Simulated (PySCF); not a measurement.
Gas-phase reaction: 2 Si(NH2)4 → 2 H3SiNH2 + 3 N2H2

Computed with PySCF and rigid-rotor harmonic-oscillator thermochemistry at 1 bar. † marks an energy on the PBE0/def2-TZVP geometry and frequencies; other levels use their own. CCSD(T) freezes the core. 6-31G* has spherical d functions here. All species are closed-shell singlets. B3LYP is the form with VWN-RPA correlation. Si(NH2)4, H3SiNH2: computed as isolated molecules; such fragments, hydroxides, amides, oligomers or adducts are transient or little studied in the gas. CCSD(T) isn't extrapolated to the basis-set limit.

```json
[
 {"level": "B3LYP/6-31G*", "ΔH°(298 K), kJ": "?"},
 {"level": "B3LYP/def2-TZVP†", "ΔH°(298 K), kJ": "1152"},
 {"level": "BLYP/def2-TZVP†", "ΔH°(298 K), kJ": "1067"},
 {"level": "CCSD(T)/def2-SVP†", "ΔH°(298 K), kJ": "1038"},
 {"level": "HF/6-31G*", "ΔH°(298 K), kJ": "1075"},
 {"level": "HF/def2-TZVP†", "ΔH°(298 K), kJ": "1165"},
 {"level": "M06-2X/def2-TZVP†", "ΔH°(298 K), kJ": "1286"},
 {"level": "PBE/def2-SVP", "ΔH°(298 K), kJ": "?"},
 {"level": "PBE/def2-TZVP†", "ΔH°(298 K), kJ": "?"},
 {"level": "LDA/def2-TZVP†", "ΔH°(298 K), kJ": "?"},
 {"level": "ωB97X-V/def2-TZVP†", "ΔH°(298 K), kJ": "1214"}
]
```

**Question.** Some entries are withheld; supply them.

**Answer.** 
- B3LYP/6-31G*, ΔH°(298 K), kJ: 1048
- PBE/def2-SVP, ΔH°(298 K), kJ: 1073
- PBE/def2-TZVP†, ΔH°(298 K), kJ: 1151
- LDA/def2-TZVP†, ΔH°(298 K), kJ: 1356
